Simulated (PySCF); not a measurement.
Gas-phase reaction: 2 GaHCl2 + H2O2 ⇌ 2 GaCl + 2 Cl + 2 H2O

Computed with PySCF (xtb for GFN2) and rigid-rotor harmonic-oscillator thermochemistry at 1 bar. † marks an energy on the PBE0/def2-TZVP geometry and frequencies; other levels use their own. CCSD(T) freezes the core. Open shells (unrestricted): Cl (multiplicity 2); the rest are closed-shell singlets. GFN2 has no spin-polarisation term. Spin-orbit splitting is ignored; it lowers the true energy and changes the entropy of Cl. B3LYP is the form with VWN-RPA correlation. Ga: all electrons, no relativistic terms. GaHCl2: computed as isolated molecules; such fragments, hydroxides, amides, oligomers or adducts are transient or little studied in the gas. CCSD(T) isn't extrapolated to the basis-set limit. Warning, point group unlike the PBE0 one: H2O2 (GFN2-xTB).

```tsv
level	ΔH°(298 K), kJ
B3LYP/def2-TZVP†	248
CCSD(T)/def2-TZVPP†	303
GFN2-xTB	(withheld)
PBE/def2-TZVP†	(withheld)
PBE0/def2-QZVP†	304
PBE0/def2-TZVP	(withheld)
r2SCAN/def2-TZVP†	351
LDA/def2-TZVP†	451
ωB97M-V/def2-TZVP†	(withheld)
```

Complete the blanks.


- GFN2-xTB, ΔH°(298 K), kJ: 388
- PBE/def2-TZVP†, ΔH°(298 K), kJ: 318
- PBE0/def2-TZVP, ΔH°(298 K), kJ: 318
- ωB97M-V/def2-TZVP†, ΔH°(298 K), kJ: 315
